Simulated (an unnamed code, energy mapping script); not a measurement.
# Spin model of FeCl from collinear orders, part 2 of 2

How strongly do the moments of FeCl couple under LDA? The plan is to run several orders and fit a Heisenberg model.

LDA; plane waves, collinear spin, no spin–orbit coupling.

So far. Step 6 (Parallel start in cell C (6 atoms)): The run ends ferromagnetic. For each magnetic atom its energy differs from the parallel run of the first cell by -0.37 meV, an error that one common reference would have brought in. Step 7 (Uncompensated ++− start in cell C (6 atoms)): The run ends ferrimagnetic, 147.00 meV a magnetic atom above the parallel order of its cell (energies taken at zero occupation width, not the printed F).

In doubt: warnings of the run leave room for a lower electronic state (steps 9, 11), so energies may not be the lowest and differences between runs may mislead.

## (8) Parallel start in cell D (6 atoms)

A new cell needs its own zero of energy.

This run holds the same structure in another cell (b 5.678 → 4.015 Å, c 6.954 → 8.978 Å, α 114.1 → 102.9°, β 106.8 → 102.9°).

The input, input.yaml:

```yaml
crystal:
  lattice:
    - [0.0, 2.839141712, 2.839141712]
    - [0.0, 2.839141712, -2.839141712]
    - [-8.517425136, -2.839141712, 0.0]
  atoms:
    - { symbol: Fe, position: [0.416666667, 0.916666667, 0.833333333], spin: 4.0 }
    - { symbol: Fe, position: [0.75, 0.25, 0.5], spin: 4.0 }
    - { symbol: Fe, position: [0.083333333, 0.583333333, 0.166666667], spin: 4.0 }
    - { symbol: Cl, position: [0.0, 0.0, 0.0] }
    - { symbol: Cl, position: [0.333333333, 0.333333333, 0.666666667] }
    - { symbol: Cl, position: [0.666666667, 0.666666667, 0.333333333] }
magnetization:
  spin_polarized: true
kpoints:
  mp_grid: { grid: [7, 7, 7] }
hamiltonian:
  xc: lda
scf:
  occupations: { method: fermi_dirac, width: 0.05 }
output:
  eigenvalues: true
```

Run with:

```
$ dft run input.yaml --threads 4 --pin off --max-ram 8192MiB --backend cpu --events-out ev --progress --plain --runs-dir out
```

Numbers of over 12 decimals in the logs are rounded to 6 here.

What it wrote:

```text
[...]
Crystal: 6 atoms, lattice volume = 137.313 Å³
Basis set: ecut = 420 eV, 2649 PW (Γ)
Bands: 49, of which v1, the nominal top of the filled ones, is band 35 counted from 1 (34 counted from 0)
Symmetry: 24 space group operations
[...]
k-points: 40 of 343 (time reversal used)
[...]
Starting moments: Σ|m| = 12 μB on 3 of 6 sites
[...]
k-point 0 ↑: bands = [... 31 lower, 5.1146, 5.1146, 5.1146, 5.1540, 5.1540, 5.9033, 5.9045, 5.9045, ... 10 higher]
  k-point 1 ↑: bands = [... 31 lower, 5.0022, 5.0101, 5.2513, 5.2513, 5.2928, 5.7674, 5.8789, 5.8789, ... 10 higher]
  k-point 2 ↑: bands = [... 31 lower, 4.9225, 4.9225, 5.4018, 5.4018, 5.4120, 5.6653, 5.8054, 5.8054, ... 10 higher]
  k-point 39 ↓: bands = [... 31 lower, 7.1514, 7.2523, 7.5227, 7.5234, 7.5944, 7.5944, 7.7303, 7.7303, ... 10 higher]
[key lines of the parts left out:]
SCF converged after 12 iterations
Magnetization: 9.2336 μB (39.1168 up, 29.8832 down)
Free energy (F): -16389.246269 eV
Fermi energy:    7.073147 eV
```

The job ended after 17 s (4 threads of Arm Neoverse V2, shared host; peak memory 0.64 GiB).

The run ends ferromagnetic. For each magnetic atom its energy differs from the parallel run of the first cell by 0.02 meV, an error that one common reference would have brought in.

## (9) Uncompensated ++− start in cell D (6 atoms)

This order reverses 5.33 of the 12 neighbours at 4.01 Å, 1.33 of the 6 neighbours at 5.68 Å and 16 of the 24 neighbours at 6.95 Å, counted for an average magnetic atom.

Changes to input.yaml since step 8:

```diff
@@ -8,3 +8,3 @@
     - { symbol: Fe, position: [0.75, 0.25, 0.5], spin: 4.0 }
-    - { symbol: Fe, position: [0.083333333, 0.583333333, 0.166666667], spin: 4.0 }
+    - { symbol: Fe, position: [0.083333333, 0.583333333, 0.166666667], spin: -4.0 }
     - { symbol: Cl, position: [0.0, 0.0, 0.0] }
```

What it wrote:

```text
[...]
Crystal: 6 atoms, lattice volume = 137.313 Å³
Basis set: ecut = 420 eV, 2649 PW (Γ)
Bands: 49, of which v1, the nominal top of the filled ones, is band 35 counted from 1 (34 counted from 0)
Symmetry: 8 space group operations
[...]
k-points: 40 of 343 (time reversal used)
[...]
Starting moments: Σ|m| = 12 μB on 3 of 6 sites
[...]
k-point 0 ↑: bands = [... 31 lower, 5.6160, 5.6846, 5.6846, 6.0801, 6.9196, 7.0270, 7.6358, 8.0166, ... 10 higher]
  k-point 1 ↑: bands = [... 31 lower, 5.5799, 5.6903, 5.6903, 6.2064, 6.9205, 7.0271, 7.6346, 8.0136, ... 10 higher]
  k-point 2 ↑: bands = [... 31 lower, 5.5295, 5.7030, 5.7030, 6.5099, 6.9246, 7.0272, 7.6272, 8.0070, ... 10 higher]
  k-point 39 ↓: bands = [... 31 lower, 7.0063, 7.0463, 7.1125, 7.2363, 7.2654, 7.5993, 7.6069, 7.6572, ... 10 higher]
[key lines of the parts left out:]
SCF converged after 16 iterations
Magnetization: 3.0426 μB (36.0213 up, 32.9787 down)
Free energy (F): -16388.894807 eV
Fermi energy:    7.130885 eV
```

Wall time 22 s (4 threads); peak memory 0.66 GiB; 87 s of CPU time.

The run ends ferrimagnetic, 119.03 meV a magnetic atom above the parallel order of its cell (energies taken at zero occupation width, not the printed F).

## (10) Parallel start in cell E (6 atoms)

The parallel order again, as the reference for this cell.

This run holds the same structure in another cell (c 8.978 → 9.835 Å, α 102.9 → 90.0°, β 102.9 → 90.0°, γ 90.0 → 120.0°).

The input, input.yaml:

```yaml
crystal:
  lattice:
    - [0.0, 2.839141712, 2.839141712]
    - [-2.839141712, 0.0, -2.839141712]
    - [-5.678283424, -5.678283424, 5.678283424]
  atoms:
    - { symbol: Fe, position: [0.333333333, 0.666666667, 0.916666667], spin: 4.0 }
    - { symbol: Fe, position: [0.666666667, 0.333333333, 0.583333333], spin: 4.0 }
    - { symbol: Fe, position: [0.0, 0.0, 0.25], spin: 4.0 }
    - { symbol: Cl, position: [0.0, 0.0, 0.0] }
    - { symbol: Cl, position: [0.333333333, 0.666666667, 0.666666667] }
    - { symbol: Cl, position: [0.666666667, 0.333333333, 0.333333333] }
magnetization:
  spin_polarized: true
kpoints:
  mp_grid: { grid: [7, 7, 3] }
hamiltonian:
  xc: lda
scf:
  occupations: { method: fermi_dirac, width: 0.05 }
output:
  eigenvalues: true
```

What it wrote:

```text
[...]
Crystal: 6 atoms, lattice volume = 137.313 Å³
Basis set: ecut = 420 eV, 2685 PW (Γ)
Bands: 49, of which v1, the nominal top of the filled ones, is band 35 counted from 1 (34 counted from 0)
Symmetry: 18 space group operations
[...]
k-points: 20 of 147 (time reversal used)
[...]
Starting moments: Σ|m| = 12 μB on 3 of 6 sites
[...]
k-point 0 ↑: bands = [... 31 lower, 4.8450, 5.5566, 5.5566, 5.5566, 5.5566, 5.8967, 5.8967, 5.9008, ... 10 higher]
  k-point 1 ↑: bands = [... 31 lower, 5.2120, 5.4156, 5.4156, 5.5787, 5.7269, 5.7269, 5.8517, 5.8517, ... 10 higher]
  k-point 2 ↑: bands = [... 31 lower, 4.8457, 5.2404, 5.3495, 5.4914, 5.5271, 5.6165, 5.7917, 5.8369, ... 10 higher]
  k-point 19 ↓: bands = [... 31 lower, 7.1445, 7.1660, 7.5925, 7.6565, 7.6734, 7.7605, 7.7897, 7.8700, ... 10 higher]
[key lines of the parts left out:]
SCF converged after 11 iterations
Magnetization: 9.2569 μB (39.1285 up, 29.8715 down)
Free energy (F): -16389.245819 eV
Fermi energy:    7.070127 eV
```

Elapsed: 7.6 s, on 4 threads; peak memory 0.51 GiB; 29 s of CPU time.

The run ends ferromagnetic. For each magnetic atom its energy differs from the parallel run of the first cell by 0.35 meV, an error that one common reference would have brought in.

## (11) Order 10: uncompensated ++−, cell E of 6 atoms

This order reverses 4 of the 12 neighbours at 4.01 Å, 4 of the 6 neighbours at 5.68 Å and 12 of the 24 neighbours at 6.95 Å, counted for an average magnetic atom.

Changes to input.yaml since step 10:

```diff
@@ -8,3 +8,3 @@
     - { symbol: Fe, position: [0.666666667, 0.333333333, 0.583333333], spin: 4.0 }
-    - { symbol: Fe, position: [0.0, 0.0, 0.25], spin: 4.0 }
+    - { symbol: Fe, position: [0.0, 0.0, 0.25], spin: -4.0 }
     - { symbol: Cl, position: [0.0, 0.0, 0.0] }
```

What it wrote:

```text
[...]
Crystal: 6 atoms, lattice volume = 137.313 Å³
Basis set: ecut = 420 eV, 2685 PW (Γ)
Bands: 49, of which v1, the nominal top of the filled ones, is band 35 counted from 1 (34 counted from 0)
Symmetry: 6 space group operations
[...]
k-points: 20 of 147 (time reversal used)
[...]
Starting moments: Σ|m| = 12 μB on 3 of 6 sites
[...]
k-point 0 ↑: bands = [... 31 lower, 5.5398, 5.8187, 5.8187, 6.0671, 6.9823, 6.9823, 7.7531, 8.1125, ... 10 higher]
  k-point 1 ↑: bands = [... 31 lower, 5.5473, 5.8045, 5.8045, 6.4911, 6.9863, 6.9863, 7.3610, 7.8662, ... 10 higher]
  k-point 2 ↑: bands = [... 31 lower, 5.4657, 5.5886, 5.7442, 6.6900, 6.9194, 6.9881, 7.6745, 7.9820, ... 10 higher]
  k-point 19 ↓: bands = [... 31 lower, 6.9140, 6.9764, 7.1160, 7.2363, 7.5324, 7.6740, 7.7307, 7.7883, ... 10 higher]
[key lines of the parts left out:]
SCF converged after 17 iterations
Magnetization: 3.0618 μB (36.0309 up, 32.9691 down)
Free energy (F): -16388.990559 eV
Fermi energy:    7.108723 eV
```

Run time: 10 s. Hardware: 4 threads; peak memory 0.53 GiB.

The run ends ferrimagnetic, 86.34 meV a magnetic atom above the parallel order of its cell (energies taken at zero occupation width, not the printed F).

## (12) From energies to couplings

Each energy difference is a sum of couplings weighted by the pairs that the order reverses. A few near shells are fitted to the differences by least squares. Energies are those extrapolated to zero occupation width, not the free energies F.

The orders that converged (zero: parallel moments in the same cell):

| order | atoms | energy (meV a magnetic atom) | moments (μB) | moments kept as typed | opposed neighbours at 4.01, 5.68, 6.95 Å |
| --- | --- | --- | --- | --- | --- |
| parallel in cell A | 4 | 0.00 | 2.88 | yes | 0, 0, 0 |
| compensated +− in cell A | 4 | 179.13 | 2.70 | yes | 8, 0, 16 |
| parallel in cell B | 4 | 0.00 | 2.87 | yes | 0, 0, 0 |
| compensated +− in cell B | 4 | 135.24 | 2.76 | yes | 6, 6, 12 |
| parallel in cell C | 6 | 0.00 | 2.87 | yes | 0, 0, 0 |
| uncompensated ++− in cell C | 6 | 147.00 | 2.70 to 2.76 | yes | 6.67, 2.67, 8 |
| parallel in cell D | 6 | 0.00 | 2.87 | yes | 0, 0, 0 |
| uncompensated ++− in cell D | 6 | 119.03 | 2.72 to 2.80 | yes | 5.33, 1.33, 16 |
| parallel in cell E | 6 | 0.00 | 2.88 | yes | 0, 0, 0 |
| uncompensated ++− in cell E | 6 | 86.34 | 2.78 to 2.83 | yes | 4, 4, 12 |

Fitted to E = −Σ J e·e over ordered pairs of unit vectors (J > 0 favours parallel moments):

```csv
pair,distance (Å),neighbours,J (meV)
Fe–Fe,4.01,12,11.2
Fe–Fe,5.68,6,-0.0674
Fe–Fe,6.95,24,-0.00637
```

Adding the shell at 8.03 Å gives 11, -0.039, 0.0040 and -0.19 meV and a mean-field temperature of 1023 K.

In mean field these couplings order at 1033 K, at q = 0 (the pattern repeats with the chemical cell).

## (13) Finite temperature

Mean field ignores fluctuations and overstates the ordering temperature, so the model is also sampled. The heat capacity peaks where order sets in.

Classical unit spins with these couplings on 8×8×8 copies of a cell that holds the lowest order (512 spins), heat-bath sweeps, cooled from random directions, 1009 sweeps to settle and 3027 measured at each temperature, averaged over 4 runs.

```csv
T (K),order along the lowest pattern,net moment,heat capacity (k_B a spin)
124,0.95,0.95,1.08
212,0.91,0.91,1.11
344,0.85,0.85,1.19
432,0.80,0.80,1.28
520,0.74,0.74,1.39
652,0.63,0.63,1.70
740,0.52,0.52,2.09
784,0.44,0.44,2.06
828,0.33,0.33,2.10
916,0.18,0.18,0.87
1048,0.11,0.11,0.37
1136,0.09,0.09,0.27
```

The smoothed heat capacity peaks at 775 K.

## (14) Against another level

The first set of orders, under PBE+U (4.5 eV), took 12 min of CPU time summed over its finished orders (seed run apart), these 10 min.

```csv
quantity,this set,first set
"J at 4.01 Å, meV",11.2,-1.40
"J at 5.68 Å, meV",-0.0674,-0.0835
"J at 6.95 Å, meV",-0.00637,0.0104
"ordering temperature, mean field, K",1033,42.6
"heat-capacity peak, Monte Carlo, K",775,15.8
```

The coupling that led in the first set goes from -1.40 to 11.2 meV.

## (15) What came out

* lowest order tried: parallel
* largest fitted value, Fe–Fe at 4.01 Å: 11.2 meV
* ordering temperature, mean field: 1033 K
* heat-capacity peak, Monte Carlo: 775 K

What this shows: Of the orders tried, FeCl prefers parallel moments under LDA, and the heat capacity of the fitted model peaks near 775 K (Monte Carlo, classical spins). The coupling at 4.01 Å is -8.0 times that of the first set, at 0.83 times the CPU time. The largest fitted coupling is the Fe–Fe pair at 4.01 Å, ferromagnetic at 11 meV, across a ligand at about 109°. The orders also reverse pairs at 8.03 Å, which are not fitted, so the fitted values hold their part too. With 5 differences for 3 couplings the fit misses by 2.3 meV at most, a small part of the spread. In the fitted orders moments change by up to 6.0 % against the parallel run of the same cell, so the mapping is rough. Every order is gapless on its mesh at this level. In a metal exchange reaches farther, and a short model of fixed moments is less apt; where the compound is in fact an insulator, these couplings come from a wrongly metallic state. Monte Carlo puts the peak at 0.75 of the mean-field temperature, since mean field leaves out fluctuations. In tests on simple cubic and body-centred models such peaks lay 5 to 6 % under the bulk value.

[Logs and program files are shortened in this print: banners, set-up blocks, solver, clock and traceback lines can be left out without a mark of their own.]

[Logs are printed without paths, hosts, clocks, repeated set-up lines and the standing remarks that a program may print on its own settings, such as how far it seeks lower states.]

[Hosts, paths, dates, database ids (printed as entryN), source tags and the programs' standing remarks are cut or masked in the printed files.]

[Where a cell is said to come from a database of computed structures, the database is the Materials Project.]
